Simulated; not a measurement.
# A self-consistent single point of a (100) slab of HfN (parent structure as set up here; 8 atoms in the cell) with the unnamed code

Method: PBE, harder PAW files (source: dft) (plane waves; the unnamed code).

The input file:

Input for the unnamed code:
```yaml
# HfN
crystal:
  lattice:
    - [3.476499, 0.000000, 0.000000]
    - [0.000000, 6.453201, 0.000000]
    - [0.000000, 0.000000, 18.685400]
  atoms:
    - { symbol: Hf, position: [0.250000, 0.695200, 0.472053] }
    - { symbol: Hf, position: [0.250000, 0.804800, 0.625376] }
    - { symbol: Hf, position: [0.750000, 0.304800, 0.468617] }
    - { symbol: Hf, position: [0.750000, 0.195200, 0.621945] }
    - { symbol: N, position: [0.250000, 0.069600, 0.527952] }
    - { symbol: N, position: [0.250000, 0.430400, 0.374624] }
    - { symbol: N, position: [0.750000, 0.930400, 0.412713] }
    - { symbol: N, position: [0.750000, 0.569600, 0.566041] }
basis:
  ecutwfc: 870.0
kpoints:
  mp_grid: { grid: [6, 3, 1] }
hamiltonian:
  xc: pbe
  pseudopotentials: { kind: paw, source: dft }
scf:
  occupations: { method: cold, width: 0.1 }
output:
  forces: true
  eigenvalues: true
  stress: true
```

The program printed (abridged):

```
WARN dft: RAYON_NUM_THREADS=1 ignored (pool sized by the plan → 1); use --threads N
Pseudopotentials: kind: paw
Pseudopotential: Hf, paw, valence charge 26
Pseudopotential: N, paw, valence charge 5
Crystal: 8 atoms, lattice volume = 419.198 Å³
Basis set: ecut = 870 eV, 24475 PW (Γ), exchange–correlation on 72×128×360 points (8 copies of the dense FFT grid, shifted against one another)
Bands: 75, of which v1, the nominal top of the filled ones, is band 62 counted from 1 (61 counted from 0)
Symmetry: 2 space group operations
Space group: Pm (ITA 6), of the structure as read, at distance tolerance 7.5e-5 Å
k-points: 8 of 18 (time reversal used)
Initial density: superposition of atomic densities (neutral atoms: chi_scale 0, normalization atom)
Initial wavefunctions: pseudopotential atomic-orbital guess
Eigensolver: davidson
Functional: x = pbe(κ = 0.804, μ = 0.2195149727645171), c = pbe(β = 0.06672455060314922)
SCF iter   1: F=—  HF=-64490.982472 eV  |F-HF|=—  |Δ(HF+E_count)|=         —  Δρ=8.84e-2  dr2=9.80e1  ethr=3.10e-3  ⟨swp⟩=6.9  Hψ=2315  notcnv=0
all-band conjugate gradients solve this SCF's bands
preconditioner: auto → LDOS
SCF iter   2: F=—  HF=-64492.686435 eV  |F-HF|=—  |Δ(HF+E_count)|=    1.70e0  S|Δr|=    0.00e0  Δρ=1.24e-1  dr2=2.95e2  ethr=3.10e-3  ⟨swp⟩=5.4  Hψ=1621  notcnv=0  defer=36  recentre
SCF iter   3: F=—  HF=-64481.130982 eV  |F-HF|=—  |Δ(HF+E_count)|=    1.16e1  S|Δr|=    0.00e0  Δρ=3.34e-2  dr2=2.92e1  ethr=3.10e-3  ⟨swp⟩=4.6  Hψ=1420  notcnv=0  defer=41
SCF iter   4: F=—  HF=-64479.383133 eV  |F-HF|=—  |Δ(HF+E_count)|=    1.75e0  S|Δr|=    0.00e0  Δρ=1.64e-2  dr2=2.39e0  ethr=3.10e-3  ⟨swp⟩=4.0  Hψ=850  notcnv=0  defer=39
SCF iter   5: F=—  HF=-64479.197042 eV  |F-HF|=—  |Δ(HF+E_count)|=   1.86e-1  S|Δr|=    0.00e0  Δρ=9.78e-3  dr2=4.26e-1  ethr=1.93e-3  ⟨swp⟩=2.6  Hψ=760  notcnv=0  defer=47
SCF iter   6: F=—  HF=-64479.173153 eV  |F-HF|=—  |Δ(HF+E_count)|=   2.39e-2  S|Δr|=    0.00e0  Δρ=2.17e-3  dr2=3.95e-2  ethr=3.44e-4  ⟨swp⟩=2.0  Hψ=944  notcnv=0  defer=47
SCF iter   7: F=—  HF=-64479.175600 eV  |F-HF|=—  |Δ(HF+E_count)|=   2.45e-3  S|Δr|=    0.00e0  Δρ=1.16e-3  dr2=1.22e-2  ethr=3.19e-5  ⟨swp⟩=2.0  Hψ=820  notcnv=0  defer=47
SCF iter   8: F=—  HF=-64479.174791 eV  |F-HF|=—  |Δ(HF+E_count)|=   8.09e-4  S|Δr|=    0.00e0  Δρ=5.02e-4  dr2=4.40e-3  ethr=9.86e-6  ⟨swp⟩=2.0  Hψ=734  notcnv=0  defer=47
SCF iter   9: F=—  HF=-64479.174805 eV  |F-HF|=—  |Δ(HF+E_count)|=   1.43e-5  S|Δr|=    0.00e0  Δρ=2.48e-4  dr2=5.73e-4  ethr=3.55e-6  ⟨swp⟩=1.0  Hψ=553  notcnv=0  defer=47
SCF iter  10: F=—  HF=-64479.174832 eV  |F-HF|=—  |Δ(HF+E_count)|=   2.73e-5  S|Δr|=    0.00e0  Δρ=1.49e-4  dr2=2.95e-4  ethr=4.62e-7  ⟨swp⟩=2.1  Hψ=730  notcnv=0  defer=47
SCF iter  11: F=—  HF=-64479.174813 eV  |F-HF|=—  |Δ(HF+E_count)|=   1.94e-5  S|Δr|=    0.00e0  Δρ=7.15e-5  dr2=1.18e-4  ethr=2.38e-7  ⟨swp⟩=2.0  Hψ=800  notcnv=0  defer=47
SCF iter  12: F=—  HF=-64479.174806 eV  |F-HF|=—  |Δ(HF+E_count)|=   6.96e-6  S|Δr|=    0.00e0  Δρ=4.64e-5  dr2=3.41e-5  ethr=9.55e-8  ⟨swp⟩=1.5  Hψ=557  notcnv=0  defer=47
SCF iter  13: F=—  HF=-64479.175049 eV  |F-HF|=—  |Δ(HF+E_count)|=   2.43e-4  S|Δr|=    0.00e0  Δρ=1.61e-5  dr2=2.62e-6  ethr=2.75e-8  ⟨swp⟩=1.6  Hψ=598  notcnv=0  defer=47
SCF iter  14: F=—  HF=-64479.175049 eV  |F-HF|=—  |Δ(HF+E_count)|=   6.41e-7  S|Δr|=    0.00e0  Δρ=6.54e-6  dr2=2.84e-7  ethr=2.11e-9  ⟨swp⟩=2.4  Hψ=897  notcnv=0  defer=47
SCF iter  15: F=-64479.175050 eV  HF=-64479.175050 eV  |F-HF|=2.10e-9  |Δ(HF+E_count)|=   1.25e-7  S|Δr|=    0.00e0  Δρ=2.69e-6  dr2=5.75e-8  ethr=8.06e-11  ⟨swp⟩=17.9  Hψ=3634  notcnv=0
SCF 1 converged in 15 iterations: F = -64479.175050 eV  dr2 = 5.75e-8
SCF converged after 15 iterations
Stability not checked (fill_not_monotonic)
Free energy (F): -64479.175050 eV
Harris-Foulkes:  -64479.175050 eV  (|F-HF|=2.10e-9)
Internal energy: -64479.179083 eV  (E = F + TS)
E sigma→0 (E₀):  -64479.176394 eV
Entropy (-TS):   0.004033 eV (0.504 meV/atom)
Fermi energy:    0.570686 eV
Step filling:    the computed levels leave a gap of 0.0512 eV = 0.5 smearing widths
--- Per-component energies (eV) ---
  E_band       = -2035.353773
  E_kinetic    = 2342.109724
  E_local      = -135530.916457  (includes V_loc(G=0)·N_el)
  E_nonlocal   = 9879.299398
  E_hartree    = 60938.726535
  E_xc         = -2508.256473
  E_vxc        = -1379.146583  (∫ρ·V_xc dr)
  E_paw        = -29641.562144  (= ΣΔE_a)
  E_vpaw       = 775.846897  (= ΣTr[D̂ρ^β])
  E_aug_tail   = -0.000001  (compensation charges beyond the density's cutoff)
  E_ewald      = 30041.420334
  E_smearing   = 0.004033  (= −TS)
  E_closure    = -0.000000  (closes the sum)
  Σ components = -64479.175050   (vs F -64479.175050, Δ=0.00e0)
--- Forces (eV/Å), atoms counted from 1 ---
  atom   1  Hf    -0.00000000     3.01824235    -4.62366660
  atom   2  Hf    -0.00000000     0.47873659    -1.56308594
  atom   3  Hf    -0.00000000    -3.50351439    -4.26672557
  atom   4  Hf    -0.00000000     0.10477306    -0.97300692
  atom   5  N      0.00000000     0.41946773     2.81001268
  atom   6  N      0.00000000     0.72593532     6.50980236
  atom   7  N      0.00000000    -1.04204658     3.15639804
  atom   8  N     -0.00000000    -0.20173088    -1.04969755
  max |Σ_I F_I| component: 1.37e-4 eV/Å
--- Stress (GPa, compression-positive) ---
       -9.199862      -0.000000      -0.000000
       -0.000000     -10.397105       0.691074
       -0.000000       0.691073      -8.145478
  P = ⅓ Tr σ = -9.2475 GPa (-92.475 kbar)
  The stress holds the Pulay correction. Without it, at fixed plane waves, as pw.x and ABINIT print it: P = -9.2515 GPa
--- Band table (eV; the first three rows and the last of 8) ---
  k-point 0: bands = ["-62.2398", "-62.1885", "-61.8931", "-61.6915", "-31.0848", "-30.9629", "-30.8647", "-30.7214", "-30.5724", "-30.5426", "-30.5255", "-30.3951", "-30.3374", "-30.1898", "-30.1634", "-30.0814", "-13.2488", "-12.8160", "-12.2591", [...]
  k-point 1: bands = ["-62.2397", "-62.1886", "-61.8931", "-61.6915", "-31.0801", "-30.9681", "-30.8512", "-30.7204", "-30.5913", "-30.5317", "-30.5271", "-30.3938", "-30.3312", "-30.1930", "-30.1643", "-30.0913", "-13.1566", "-12.8785", "-12.2587", [...]
  k-point 2: bands = ["-62.2374", "-62.1883", "-61.8914", "-61.6905", "-31.0744", "-30.9645", "-30.8555", "-30.7701", "-30.5813", "-30.5600", "-30.5249", "-30.4456", "-30.3305", "-30.2008", "-30.1822", "-30.0826", "-13.1516", "-12.7772", "-12.2579", [...]
  k-point 7: bands = ["-62.2298", "-62.1880", "-61.8865", "-61.6873", "-31.0453", "-30.9843", "-30.8985", "-30.8420", "-30.6168", "-30.5950", "-30.5884", "-30.5405", "-30.3293", "-30.2077", "-30.1905", "-30.1174", "-12.8836", "-12.6704", "-12.2515", [...]
```

The run converged in 15 iterations.

The starting cell was generated: these elements placed on a structure prototype, without a prior relaxation; it need not be a known phase or ordering of this composition. The slab is cut from that crystal, and its faces are unrelaxed. Spin-orbit coupling is off. Spin polarisation is off, though cut faces can carry moments. The two faces of this cut differ, and no dipole correction was used. Forces in this geometry exceed 1 eV/Å.

Cost on one core of a shared machine: roughly 80 s.
